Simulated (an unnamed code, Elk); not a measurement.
# How far do independent atoms describe Mg3As?, part 2 of 2

Structure refinements treat a crystal as free atoms side by side. For a made-up structure of Mg3As (cell and positions from a r2SCAN relaxation) the runs below show what the calculated density changes in F(hkl).

Elk 11.2.3 (patched build); all-electron DFT.

So far: Starting point; Ground state and structure factors; The highest occupied states alone.

The structure was built from a prototype and need not be the compound's stable phase.

### Step 4. Another functional

Level of this step: DFT, PBEsol, all-electron APW+lo, Dirac cores, scalar-relativistic bands, static density, no spin (Elk).

The difference from free atoms is small, so it is set against the change that PBEsol makes.

elk.in

```
tasks
  0
  195

xctype
  22

spinpol
  .false.

rgkmax
  7.0

gmaxvr
  14.0

lmaxo
  7

lmaxapw
  8

swidth
  0.002

tshift
  .false.

ramdisk
  .false.

hmaxvr
  5.5

maxscl
  120

epspot
  1e-06

sppath
  './'

avec
  5.85027983862 0.00000000000 0.00000000000
  0.00000000000 9.59539988128 0.00000000000
  0.00000000000 0.00000000000 9.91378739202

atoms
  2
  'As.in'
  1
  0.5000000000 -0.0000000000 0.1629684240   0.000000 0.000000 0.000000
  'Mg.in'
  3
  0.5000000000 0.5000000000 0.8355226372   0.000000 0.000000 0.000000
  0.0000000000 0.5000000000 0.3252072729   0.000000 0.000000 0.000000
  0.0000000000 -0.0000000000 0.6677016659   0.000000 0.000000 0.000000

ngridk
  7 5 4
```

Started as:

```console
> OMP_NUM_THREADS=4 elk
```

Numbers of over 12 decimals in the logs are rounded to 6 here.

The program printed:

```text
┌─────────────────────────┐
│ Elk code version 11.2.3 │
└─────────────────────────┘

All units are atomic (Hartree, Bohr, etc.)

┌─────────────────────────────────────────────────┐
│ Ground-state run starting from atomic densities │
└─────────────────────────────────────────────────┘

Lattice vectors :
   5.850279839       0.000000000       0.000000000
   0.000000000       9.595399881       0.000000000
   0.000000000       0.000000000       9.913787392

Reciprocal lattice vectors :
   1.073997395       0.000000000       0.000000000
[...]
muffin-tins (core leakage)
  species : 1 (As)
[...]
species : 2 (Mg)
[...]
atom 2                    :    10.48341905     ( -0.9828258918E-07)
   atom 3                    :    10.47315098     ( -0.9828258829E-07)
 total in muffin-tins        :    62.79769951
 total calculated charge     :    68.99985849
 total charge                :    69.00000000
 error                       :   0.1415090047E-03

┌──────────────────────────────┐
│ Self-consistent loop stopped │
└──────────────────────────────┘

Warning : core states of species 1 leak from the muffin-tin :   0.1418605360E-03

Wrote STATE.OUT
[key lines of the parts left out:]
total energy                :     -2859.2293505216
```

Against the first run R = 0.03 %; the largest change is -0.022 at 143.

### Step 5. Basis size

A smaller basis shows how fast F responds to it; the change is likely larger than the basis error of the first run, but doesn't show convergence.

Edit elk.in of step 4 so:

```diff
@@ -5,3 +5,3 @@
 xctype
-  22
+  20
 
@@ -11,3 +11,3 @@
 rgkmax
-  7.0
+  5.5
```

Started as:

```console
> OMP_NUM_THREADS=4 elk
```

The program printed:

```text
┌─────────────────────────┐
│ Elk code version 11.2.3 │
└─────────────────────────┘

All units are atomic (Hartree, Bohr, etc.)

┌─────────────────────────────────────────────────┐
│ Ground-state run starting from atomic densities │
└─────────────────────────────────────────────────┘

Lattice vectors :
   5.850279839       0.000000000       0.000000000
   0.000000000       9.595399881       0.000000000
   0.000000000       0.000000000       9.913787392

Reciprocal lattice vectors :
   1.073997395       0.000000000       0.000000000
[...]
muffin-tins (core leakage)
  species : 1 (As)
[...]
species : 2 (Mg)
[...]
atom 2                    :    10.48101989     ( -0.9828258696E-07)
   atom 3                    :    10.47076530     ( -0.9828258740E-07)
 total in muffin-tins        :    62.77891739
 total calculated charge     :    68.99986398
 total charge                :    69.00000000
 error                       :   0.1360191732E-03

┌──────────────────────────────┐
│ Self-consistent loop stopped │
└──────────────────────────────┘

Warning : core states of species 1 leak from the muffin-tin :   0.1404901245E-03

Wrote STATE.OUT
[key lines of the parts left out:]
total energy                :     -2862.0790730255
```

Against the first run R = 0.02 %; the largest change is +0.018 at 123.

### Step 6. A coarser k-mesh

About half the k-points along each axis test the sampling.

Edit elk.in of step 5 so:

```diff
@@ -11,3 +11,3 @@
 rgkmax
-  5.5
+  7.0
 
@@ -60,2 +60,2 @@
 ngridk
-  7 5 4
+  4 2 2
```

Started as:

```console
> OMP_NUM_THREADS=4 elk
```

The program printed:

```text
┌─────────────────────────┐
│ Elk code version 11.2.3 │
└─────────────────────────┘

All units are atomic (Hartree, Bohr, etc.)

┌─────────────────────────────────────────────────┐
│ Ground-state run starting from atomic densities │
└─────────────────────────────────────────────────┘

Lattice vectors :
   5.850279839       0.000000000       0.000000000
   0.000000000       9.595399881       0.000000000
   0.000000000       0.000000000       9.913787392

Reciprocal lattice vectors :
   1.073997395       0.000000000       0.000000000
[...]
muffin-tins (core leakage)
  species : 1 (As)
[...]
species : 2 (Mg)
[...]
atom 2                    :    10.46786597     ( -0.9828258607E-07)
   atom 3                    :    10.46562365     ( -0.9828258829E-07)
 total in muffin-tins        :    62.81178353
 total calculated charge     :    68.99985788
 total charge                :    69.00000000
 error                       :   0.1421153970E-03

┌──────────────────────────────┐
│ Self-consistent loop stopped │
└──────────────────────────────┘

Warning : core states of species 1 leak from the muffin-tin :   0.1405813066E-03

Wrote STATE.OUT
[key lines of the parts left out:]
total energy                :     -2862.1297781302
```

Against the first run R = 0.03 %; the largest change is +0.113 at 020.

### Step 7. Settings against the effect

```
          run  R against the first run (%)  R against neutral atoms, low angle (%)
PBE, rgkmax 7                         0.00                                    0.44
       PBEsol                         0.03                                    0.45
   rgkmax 5.5                         0.02                                    0.44
 k-mesh 4×2×2                         0.03                                    0.50
```

### Step 8. Results

| Item | Value |
| --- | --- |
| R against neutral atoms, sin θ/λ < 0.3 Å⁻¹ | 0.44 % |
| R against neutral atoms, 0.3 to 0.67 Å⁻¹ | 0.24 % |

Independent neutral atoms miss the calculated amplitudes by R = 0.44 % below 0.3 Å⁻¹ and 0.24 % from there to 0.67 Å⁻¹; by shells, 0.38 % below 0.15 Å⁻¹ (3 forms), 0.45 % 0.15 to 0.3 (15 forms), 0.24 % 0.3 to 0.45 (36 forms), 0.24 % above 0.45 (95 forms). Bonding, aspherical density and the tables' own atoms all enter these figures, and the runs don't part them. The largest change of an amplitude is -0.29 electrons, at 012. R counts amplitudes alone; phases shift too. The window's part falls from 9.0 electrons at the origin to at most 0.15 between 0.45 and 0.67 Å⁻¹. Below 0.3 Å⁻¹ the changes that finished (PBEsol, rgkmax 5.5 and k-mesh 4×2×2) move F by R = 0.13 % at most, against the 0.44 % that separates it from free atoms. A single amplitude moves by up to 0.11 electrons, against 0.29 for the largest difference from free atoms. Part of the difference isn't bonding: the tables are fits to free atoms and ions calculated by other methods than this functional. Thermal motion, anomalous dispersion and extinction are left out.

[Logs are printed without paths, hosts, clocks, repeated set-up lines and the standing remarks that a program may print on its own settings, such as how far it seeks lower states.]

[Hosts, paths, dates, database ids (printed as entryN), source tags and the programs' standing remarks are cut or masked in the printed files.]
